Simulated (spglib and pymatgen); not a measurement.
```cif
data_Pb4Se16Tm8
_chemical_formula_sum 'Tm8 Pb4 Se16'
_space_group_name_H-M_alt 'Pnma'
_space_group_IT_number 62
_space_group_name_Hall '-P 2ac 2n'
_cell_length_a 12.56586
_cell_length_b 4.09975
_cell_length_c 14.96122
_cell_angle_alpha 90.000
_cell_angle_beta 90.000
_cell_angle_gamma 90.000
loop_
_atom_site_label
_atom_site_type_symbol
_atom_site_symmetry_multiplicity
_atom_site_Wyckoff_symbol
_atom_site_fract_x
_atom_site_fract_y
_atom_site_fract_z
_atom_site_occupancy
Tm1 Tm 4 c 0.07254 0.25000 0.60026 1
Tm2 Tm 4 c 0.07155 0.25000 0.10689 1
Pb1 Pb 4 c 0.22860 0.25000 0.33678 1
Se1 Se 4 c 0.13408 0.75000 0.47871 1
Se2 Se 4 c 0.21698 0.75000 0.17317 1
Se3 Se 4 c 0.08100 0.25000 0.91870 1
Se4 Se 4 c 0.49433 0.25000 0.21293 1
```

Q: List the strongest reflections for neutron radiation (λ = 1.5401 Å).

A: Simulated powder pattern, neutron, λ = 1.5401 Å (kinematic, ideal powder, no thermal factors, coherent scattering alone; the 30 strongest lines at most, above 1 %, up to 2θ = 90°):

```
2θ (°)  d (Å)  I/Imax (%)             hkl
------  -----  ----------  --------------
28.15   3.167          27           (013)
29.01   3.074          20           (401)
29.04   3.071         100           (113)
30.68   2.911          25           (105)
30.84   2.896          53           (402)
31.07   2.875          65           (311)
31.60   2.828          23           (213)
33.16   2.699          23           (114)
35.45   2.529          57           (214)
35.50   2.526          20           (313)
35.98   2.494          35     (410)+(006)
36.49   2.460          21           (411)
38.81   2.318          48           (206)
43.01   2.100          18           (116)
43.91   2.060          33           (512)
44.13   2.050          73           (020)
44.87   2.018          40           (216)
48.94   1.859          22           (514)
49.85   1.827          28     (604)+(321)
54.70   1.676          18           (125)
54.80   1.673          38           (422)
60.20   1.535          46           (226)
60.48   1.529          20           (119)
68.74   1.364          32           (624)
71.95   1.311          22           (133)
72.55   1.302          26           (912)
77.15   1.235          43           (718)
80.92   1.187          19        (2 2 10)
81.24   1.183          18           (824)
87.34   1.115          19  (826)+(4 1 12)
```

Coordinates from mp-1192734 of the Materials Project (computed, not measured). By spglib and pymatgen, symprec 0.01 Å.
